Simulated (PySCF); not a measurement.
Gas-phase reaction: SnHCl3 + 3 F2 + HCl → SnH2F2 + 4 ClF

Energies from PySCF (xtb for GFN2), thermal terms from the rigid-rotor harmonic-oscillator model, ideal gas at 1 bar. † marks an energy on the PBE0/def2-TZVP geometry and frequencies; other levels use their own. All species are closed-shell singlets. B3LYP is the form with VWN-RPA correlation. Sn: scalar-relativistic def2 core potential, no spin-orbit coupling. SnHCl3, SnH2F2: computed as isolated molecules; such fragments, hydroxides, amides, oligomers or adducts are transient or little studied in the gas. The harmonic model lacks anharmonicity and excited electronic states, which grow with temperature; levels with a mode under 35 cm⁻¹ are left out. Soft modes under 120 cm⁻¹ make the harmonic entropy rough for SnHCl3.

ΔH° and ΔS° at 298 K: B3LYP/def2-TZVP† -296 kJ, 24 J/K; BLYP/def2-TZVP† -290 kJ, 24 J/K; GFN2-xTB -272 kJ, 28 J/K.

Q: With the heat capacities included, give log10 K (1 bar) at 500, 1000, 1600, 1800, 2500 K from B3LYP/def2-TZVP†, BLYP/def2-TZVP†, GFN2-xTB.

A: 
```tsv
T (K)	B3LYP/def2-TZVP†	BLYP/def2-TZVP†	GFN2-xTB
500	32.1	31.5	29.8
1000	16.6	16.3	15.5
1600	10.8	10.6	10.2
1800	9.7	9.5	9.2
2500	7.3	7.2	7.0
```
